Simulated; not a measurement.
Level of theory: PBE-D3(BJ)/def2-SVP run with an electronic-structure code. No frequencies were computed at this level.

Input for the program:
```yaml
crystal:
  periodic: [false, false, false]
  atoms:
    - { symbol: Zr, position_ang: [0.250106, -0.226481, -0.530344] }
    - { symbol: N, position_ang: [1.59674, -1.698768, -0.441327] }
    - { symbol: C, position_ang: [1.568748, -2.629747, -1.557886] }
    - { symbol: C, position_ang: [1.430192, -2.418848, 0.814086] }
    - { symbol: H, position_ang: [2.444466, -3.296175, -1.528994] }
    - { symbol: H, position_ang: [0.665304, -3.273935, -1.538182] }
    - { symbol: H, position_ang: [1.592426, -2.079995, -2.507943] }
    - { symbol: H, position_ang: [0.424104, -2.897583, 0.890741] }
    - { symbol: H, position_ang: [2.176559, -3.223069, 0.899747] }
    - { symbol: H, position_ang: [1.578339, -1.740175, 1.666533] }
    - { symbol: N, position_ang: [0.691885, 1.310061, -1.724191] }
    - { symbol: C, position_ang: [-0.453652, 2.208101, -1.801868] }
    - { symbol: C, position_ang: [1.151991, 0.96097, -3.0559] }
    - { symbol: H, position_ang: [-0.169776, 3.15392, -2.288273] }
    - { symbol: H, position_ang: [-1.28473, 1.771489, -2.398014] }
    - { symbol: H, position_ang: [-0.818835, 2.451418, -0.791623] }
    - { symbol: H, position_ang: [0.372477, 0.417036, -3.634229] }
    - { symbol: H, position_ang: [1.408462, 1.865796, -3.627826] }
    - { symbol: H, position_ang: [2.05548, 0.342845, -2.984737] }
    - { symbol: Br, position_ang: [-1.769523, -1.277746, -1.6051] }
    - { symbol: Br, position_ang: [-0.66021, 0.509663, 1.707064] }
basis:
  gaussian: { orbitals: def2-svp }
hamiltonian:
  xc: pbe
  dispersion: d3bj
relax:
  max_steps: 150
```

Output:

```
[...]
relax step   2: F+E_penalty+E_count = -148650.53701123 eV  Δ(F+E_penalty+E_count) = -3.771e-1 eV  max|allowed force component| = 4.887e-1 eV/Å  Δτ_max = 0.1949 Å  (39 SCF iters, accepted)
these checks for a lower state are left out or cut short: starts, cluster_reference, orbital_swaps, neighbouring_geometries, increment
2640 factors; their error is unknown
mean field -148649.98902058 eV, -5462.7863379247 hartree, gradient 2.5e-5 eV, S^2 0.000000; 0 other end points of the search recorded, 0 dependent functions left out
reference -148649.98910651 eV, -5462.7863410826 hartree; 66, 66 occupied and 173, 173 virtual orbitals, 2640 factors
relax step   3: F+E_penalty+E_count = -148650.66751341 eV  Δ(F+E_penalty+E_count) = -1.305e-1 eV  max|allowed force component| = 3.275e-1 eV/Å  Δτ_max = 0.1944 Å  (39 SCF iters, accepted)
these checks for a lower state are left out or cut short: starts, cluster_reference, orbital_swaps, neighbouring_geometries, increment
2640 factors; their error is unknown
mean field -148650.06274402 eV, -5462.7890472114 hartree, gradient 1.5e-5 eV, S^2 0.000000; 0 other end points of the search recorded, 0 dependent functions left out
reference -148650.06282925 eV, -5462.7890503433 hartree; 66, 66 occupied and 173, 173 virtual orbitals, 2640 factors
relax step   4: F+E_penalty+E_count = -148650.74223551 eV  Δ(F+E_penalty+E_count) = -7.472e-2 eV  max|allowed force component| = 3.663e-1 eV/Å  Δτ_max = 0.1999 Å  (32 SCF iters, accepted)
these checks for a lower state are left out or cut short: starts, cluster_reference, orbital_swaps, neighbouring_geometries, increment
2640 factors; their error is unknown
mean field -148650.15129662 eV, -5462.7923014594 hartree, gradient 2.4e-5 eV, S^2 0.000000; 0 other end points of the search recorded, 0 dependent functions left out
reference -148650.15138204 eV, -5462.7923045983 hartree; 66, 66 occupied and 173, 173 virtual orbitals, 2640 factors
relax step   5: F+E_penalty+E_count = -148650.81938604 eV  Δ(F+E_penalty+E_count) = -7.715e-2 eV  max|allowed force component| = 3.052e-1 eV/Å  Δτ_max = 0.1913 Å  (32 SCF iters, accepted)
these checks for a lower state are left out or cut short: starts, cluster_reference, orbital_swaps, neighbouring_geometries, increment
2640 factors; their error is unknown
mean field -148650.22588665 eV, -5462.7950425923 hartree, gradient 2.2e-5 eV, S^2 0.000000; 0 other end points of the search recorded, 0 dependent functions left out
reference -148650.22597156 eV, -5462.7950457128 hartree; 66, 66 occupied and 173, 173 virtual orbitals, 2640 factors
relax step   6: F+E_penalty+E_count = -148650.89281277 eV  Δ(F+E_penalty+E_count) = -7.343e-2 eV  max|allowed force component| = 2.193e-1 eV/Å  Δτ_max = 0.2000 Å  (39 SCF iters, accepted)
these checks for a lower state are left out or cut short: starts, cluster_reference, orbital_swaps, neighbouring_geometries, increment
2640 factors; their error is unknown
mean field evaluation 64: about -148650.4615 eV, gradient 4.0e-1 eV
mean field -148650.26937520 eV, -5462.7966407673 hartree, gradient 2.5e-5 eV, S^2 0.000000; 0 other end points of the search recorded, 0 dependent functions left out
reference -148650.26945983 eV, -5462.7966438772 hartree; 66, 66 occupied and 173, 173 virtual orbitals, 2640 factors
relax step   7: F+E_penalty+E_count = -148650.93037722 eV  Δ(F+E_penalty+E_count) = -3.756e-2 eV  max|allowed force component| = 1.305e-1 eV/Å  Δτ_max = 0.1998 Å  (32 SCF iters, accepted)
these checks for a lower state are left out or cut short: starts, cluster_reference, orbital_swaps, neighbouring_geometries, increment
2640 factors; their error is unknown
mean field -148650.27412710 eV, -5462.7968153964 hartree, gradient 1.2e-5 eV, S^2 0.000000; 0 other end points of the search recorded, 0 dependent functions left out
reference -148650.27421106 eV, -5462.7968184815 hartree; 66, 66 occupied and 173, 173 virtual orbitals, 2640 factors
relax step   8: F+E_penalty+E_count = -148650.93190484 eV  Δ(F+E_penalty+E_count) = -1.528e-3 eV  max|allowed force component| = 2.922e-1 eV/Å  Δτ_max = 0.1925 Å  (32 SCF iters, accepted)
these checks for a lower state are left out or cut short: starts, cluster_reference, orbital_swaps, neighbouring_geometries, increment
2640 factors; their error is unknown
mean field -148650.29177971 eV, -5462.7974641177 hartree, gradient 2.1e-5 eV, S^2 0.000000; 0 other end points of the search recorded, 0 dependent functions left out
reference -148650.29186380 eV, -5462.7974672081 hartree; 66, 66 occupied and 173, 173 virtual orbitals, 2640 factors
relax step   9: F+E_penalty+E_count = -148650.95151993 eV  Δ(F+E_penalty+E_count) = -1.962e-2 eV  max|allowed force component| = 5.220e-2 eV/Å  Δτ_max = 0.0467 Å  (35 SCF iters, accepted)
these checks for a lower state are left out or cut short: starts, cluster_reference, orbital_swaps, neighbouring_geometries, increment
2640 factors; their error is unknown
mean field -148650.29979053 eV, -5462.7977585099 hartree, gradient 7.6e-6 eV, S^2 0.000000; 0 other end points of the search recorded, 0 dependent functions left out
reference -148650.29987408 eV, -5462.7977615803 hartree; 66, 66 occupied and 173, 173 virtual orbitals, 2640 factors
relax step  10: F+E_penalty+E_count = -148650.95807150 eV  Δ(F+E_penalty+E_count) = -6.552e-3 eV  max|allowed force component| = 5.812e-2 eV/Å  Δτ_max = 0.2000 Å  (33 SCF iters, accepted)
these checks for a lower state are left out or cut short: starts, cluster_reference, orbital_swaps, neighbouring_geometries, increment
2640 factors; their error is unknown
mean field evaluation 96: about -148650.3080 eV, gradient 2.7e-5 eV
mean field -148650.30798827 eV, -5462.7980597714 hartree, gradient 2.7e-5 eV, S^2 0.000000; 0 other end points of the search recorded, 0 dependent functions left out
reference -148650.30807113 eV, -5462.7980628164 hartree; 66, 66 occupied and 173, 173 virtual orbitals, 2640 factors
relax step  11: F+E_penalty+E_count = -148650.96738381 eV  Δ(F+E_penalty+E_count) = -9.312e-3 eV  max|allowed force component| = 1.190e-1 eV/Å  Δτ_max = 0.1541 Å  (31 SCF iters, accepted)
these checks for a lower state are left out or cut short: starts, cluster_reference, orbital_swaps, neighbouring_geometries, increment
2640 factors; their error is unknown
mean field -148650.31335576 eV, -5462.7982570229 hartree, gradient 2.2e-5 eV, S^2 0.000000; 0 other end points of the search recorded, 0 dependent functions left out
reference -148650.31343831 eV, -5462.7982600566 hartree; 66, 66 occupied and 173, 173 virtual orbitals, 2640 factors
relax step  12: F+E_penalty+E_count = -148650.97405852 eV  Δ(F+E_penalty+E_count) = -6.675e-3 eV  max|allowed force component| = 1.445e-1 eV/Å  Δτ_max = 0.1044 Å  (33 SCF iters, accepted)
these checks for a lower state are left out or cut short: starts, cluster_reference, orbital_swaps, neighbouring_geometries, increment
2640 factors; their error is unknown
mean field -148650.31523304 eV, -5462.7983260118 hartree, gradient 2.3e-5 eV, S^2 0.000000; 0 other end points of the search recorded, 0 dependent functions left out
reference -148650.31531525 eV, -5462.7983290327 hartree; 66, 66 occupied and 173, 173 virtual orbitals, 2640 factors
relax step  13: F+E_penalty+E_count = -148650.97769967 eV  Δ(F+E_penalty+E_count) = -3.641e-3 eV  max|allowed force component| = 1.638e-1 eV/Å  Δτ_max = 0.1063 Å  (31 SCF iters, accepted)
these checks for a lower state are left out or cut short: starts, cluster_reference, orbital_swaps, neighbouring_geometries, increment
2640 factors; their error is unknown
mean field -148650.31918793 eV, -5462.7984713513 hartree, gradient 2.1e-5 eV, S^2 0.000000; 0 other end points of the search recorded, 0 dependent functions left out
reference -148650.31927002 eV, -5462.7984743680 hartree; 66, 66 occupied and 173, 173 virtual orbitals, 2640 factors
relax step  14: F+E_penalty+E_count = -148650.98146661 eV  Δ(F+E_penalty+E_count) = -3.767e-3 eV  max|allowed force component| = 1.040e-1 eV/Å  Δτ_max = 0.0519 Å  (33 SCF iters, accepted)
these checks for a lower state are left out or cut short: starts, cluster_reference, orbital_swaps, neighbouring_geometries, increment
2640 factors; their error is unknown
mean field -148650.32052768 eV, -5462.7985205859 hartree, gradient 2.1e-5 eV, S^2 0.000000; 0 other end points of the search recorded, 0 dependent functions left out
reference -148650.32060962 eV, -5462.7985235973 hartree; 66, 66 occupied and 173, 173 virtual orbitals, 2640 factors
relax step  15: F+E_penalty+E_count = -148650.98295170 eV  Δ(F+E_penalty+E_count) = -1.485e-3 eV  max|allowed force component| = 4.493e-2 eV/Å  Δτ_max = 0.0413 Å  (34 SCF iters, accepted)
these checks for a lower state are left out or cut short: starts, cluster_reference, orbital_swaps, neighbouring_geometries, increment
2640 factors; their error is unknown
mean field evaluation 128: about -148650.3204 eV, gradient 3.9e-1 eV
mean field -148650.32074785 eV, -5462.7985286772 hartree, gradient 2.1e-5 eV, S^2 0.000000; 0 other end points of the search recorded, 0 dependent functions left out
reference -148650.32082964 eV, -5462.7985316829 hartree; 66, 66 occupied and 173, 173 virtual orbitals, 2640 factors
relax step  16: F+E_penalty+E_count = -148650.98352785 eV  Δ(F+E_penalty+E_count) = -5.762e-4 eV  max|allowed force component| = 1.272e-2 eV/Å  Δτ_max = 0.0422 Å  (34 SCF iters, accepted)
these checks for a lower state are left out or cut short: starts, cluster_reference, orbital_swaps, neighbouring_geometries, increment
2640 factors; their error is unknown
mean field -148650.32064947 eV, -5462.7985250619 hartree, gradient 2.1e-5 eV, S^2 0.000000; 0 other end points of the search recorded, 0 dependent functions left out
reference -148650.32073114 eV, -5462.7985280631 hartree; 66, 66 occupied and 173, 173 virtual orbitals, 2640 factors
relax step  17: F+E_penalty+E_count = -148650.98368312 eV  Δ(F+E_penalty+E_count) = -1.553e-4 eV  max|allowed force component| = 8.889e-3 eV/Å  Δτ_max = 0.0320 Å  (34 SCF iters, accepted)
these checks for a lower state are left out or cut short: starts, cluster_reference, orbital_swaps, neighbouring_geometries, increment
2640 factors; their error is unknown
mean field -148650.32065571 eV, -5462.7985252910 hartree, gradient 2.1e-5 eV, S^2 0.000000; 0 other end points of the search recorded, 0 dependent functions left out
reference -148650.32073733 eV, -5462.7985282904 hartree; 66, 66 occupied and 173, 173 virtual orbitals, 2640 factors
relax step  18: F+E_penalty+E_count = -148650.98372409 eV  Δ(F+E_penalty+E_count) = -4.097e-5 eV  max|allowed force component| = 8.063e-3 eV/Å  Δτ_max = 0.0137 Å  (36 SCF iters, accepted)
these checks for a lower state are left out or cut short: starts, cluster_reference, orbital_swaps, neighbouring_geometries, increment
2640 factors; their error is unknown
mean field -148650.32070885 eV, -5462.7985272440 hartree, gradient 2.1e-5 eV, S^2 0.000000; 0 other end points of the search recorded, 0 dependent functions left out
reference -148650.32079043 eV, -5462.7985302419 hartree; 66, 66 occupied and 173, 173 virtual orbitals, 2640 factors
relax step  19: F+E_penalty+E_count = -148650.98375252 eV  Δ(F+E_penalty+E_count) = -2.843e-5 eV  max|allowed force component| = 5.464e-3 eV/Å  Δτ_max = 0.0121 Å  (36 SCF iters, accepted)
2640 factors; their error is unknown
mean field evaluation 160: about -148649.9104 eV, gradient 1.6e1 eV
mean field -148650.32070885 eV, -5462.7985272440 hartree, gradient 3.2e-5 eV, S^2 0.000000; 1 other end points of the search recorded, 0 dependent functions left out
reference -148650.32079043 eV, -5462.7985302419 hartree; 66, 66 occupied and 173, 173 virtual orbitals, 2640 factors
Total energy: -148650.98383410 eV, -5462.8228966473 hartree
Atom 0 at    -0.399489    -0.374793    -0.485561 Å, force    -0.000051     0.001430     0.001398 eV/Å
Atom 1 at     0.950863    -1.870753    -0.405694 Å, force    -0.002973    -0.002302    -0.005464 eV/Å
Atom 2 at     1.003786    -2.707450    -1.594151 Å, force     0.000445     0.001585    -0.000809 eV/Å
Atom 3 at     1.856925    -2.266597     0.655379 Å, force     0.001098     0.002063     0.002030 eV/Å
Atom 4 at     2.014536    -2.692089    -2.067023 Å, force     0.000598    -0.000802     0.000259 eV/Å
Atom 5 at     0.746290    -3.768780    -1.368336 Å, force     0.000398    -0.000954     0.001228 eV/Å
Atom 6 at     0.274890    -2.354124    -2.358461 Å, force     0.000215    -0.000871    -0.000328 eV/Å
Atom 7 at     1.647293    -3.304779     1.005792 Å, force    -0.000717    -0.000622     0.000138 eV/Å
Atom 8 at     2.919531    -2.238164     0.316694 Å, force     0.000778     0.000077    -0.000249 eV/Å
Atom 9 at     1.757184    -1.586746     1.525189 Å, force     0.000048     0.000121     0.000475 eV/Å
Atom 10 at     0.345087     0.910356    -1.853193 Å, force    -0.001419     0.001000     0.003015 eV/Å
Atom 11 at    -0.493724     2.086470    -2.023534 Å, force     0.001515    -0.002732    -0.000261 eV/Å
Atom 12 at     1.515335     0.886459    -2.703443 Å, force     0.000962    -0.000475    -0.001178 eV/Å
Atom 13 at     0.054608     3.027418    -1.783010 Å, force     0.000754     0.001498     0.000015 eV/Å
Atom 14 at    -0.891091     2.168250    -3.062600 Å, force    -0.000334     0.000647    -0.001151 eV/Å
Atom 15 at    -1.376271     2.046669    -1.343762 Å, force    -0.001491     0.000586     0.000898 eV/Å
Atom 16 at     1.239864     0.923930    -3.784654 Å, force    -0.000334    -0.000087    -0.000451 eV/Å
Atom 17 at     2.183316     1.758378    -2.505214 Å, force     0.000089     0.000211     0.000313 eV/Å
Atom 18 at     2.104284    -0.035842    -2.530846 Å, force    -0.000206    -0.000164    -0.000049 eV/Å
Atom 19 at    -2.626017    -1.209355    -1.419863 Å, force     0.000697     0.000149     0.000165 eV/Å
Atom 20 at    -0.576647     0.830319     1.748025 Å, force    -0.000073    -0.000357     0.000007 eV/Å
Dipole moment:     0.752130    -0.103319    -0.415148 e Å
```

Cost: around 7 core-minutes (rough).
